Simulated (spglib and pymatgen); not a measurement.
YbSi$_{2}$: a form to analyse

Here is the system:

```
CELL_PARAMETERS angstrom
      4.08580     0.00000     0.00000
     -2.04290     3.53841     0.00000
      0.00000     0.00000     4.11215
ATOMIC_POSITIONS crystal
  Yb 0.00000 0.00000 0.00000
  Si 0.66667 0.33333 0.50000
  Si 0.33333 0.66667 0.50000
```

Q: Determine the space group and list the independent atoms.

A: Hexagonal, point group 6/mmm, Pearson symbol hP3; the primitive cell holds 3 atoms. Sites, in one of the equivalent choices of origin:

Space group P6/mmm (No. 191); a = b = 4.0858 Å, c = 4.1121 Å, α = β = 90.00°, γ = 120.00°

```json
[
 {"atom": "Yb", "site": "1a", "symmetry": "6/mmm", "x": "0.0000", "y": "0.0000", "z": "0.0000"},
 {"atom": "Si", "site": "2d", "symmetry": "-6m2", "x": "0.3333", "y": "0.6667", "z": "0.5000"}
]
```

Structure: Materials Project mp-1671, relaxed with DFT. Analysis: spglib and pymatgen, 0.01 Å.
